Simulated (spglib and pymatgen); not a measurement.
This cell was written in a non-standard basis with a shifted origin.

```xyz
7
Lattice="4.6178 -5.0320 1.5213 5.0949 0.6817 2.7428 -4.3886 -1.4538 0.5928" Properties=species:S:1:pos:R:3 pbc="T T T"
F      3.4301    -1.0257     3.2607
F      4.5651    -5.1562     2.0643
F      2.1717    -2.7748     1.2904
F      5.8235    -3.4071     4.0347
H     -0.8588    -0.9158     0.5305
Na     1.6887    -0.5749     1.9019
Na     3.9976    -3.0909     2.6625
```

Q: Reduce this cell to its standard setting and name the space group.

A: Monoclinic, point group 2/m, Pearson symbol mP7; the primitive cell holds 7 atoms. Sites, in one of the equivalent choices of origin:

Space group P2/m (No. 10); a = 4.661 Å, b = 3.496 Å, c = 5.862 Å, α = 90.00°, β = 110.74°, γ = 90.00°

```
atom  site  symmetry       x       y       z
----  ----  --------  ------  ------  ------
Na      1g       2/m  0.5000  0.0000  0.5000
Na      1b       2/m  0.0000  0.5000  0.0000
H       1f       2/m  0.0000  0.5000  0.5000
F       2m         m  0.3438  0.0000  0.0752
F       2n         m  0.1734  0.5000  0.4056
```

The structure is the DFT-relaxed one (GGA, GGA+U or r2SCAN) of Materials Project entry mp-37458. Worked out with spglib and pymatgen to 0.01 Å.
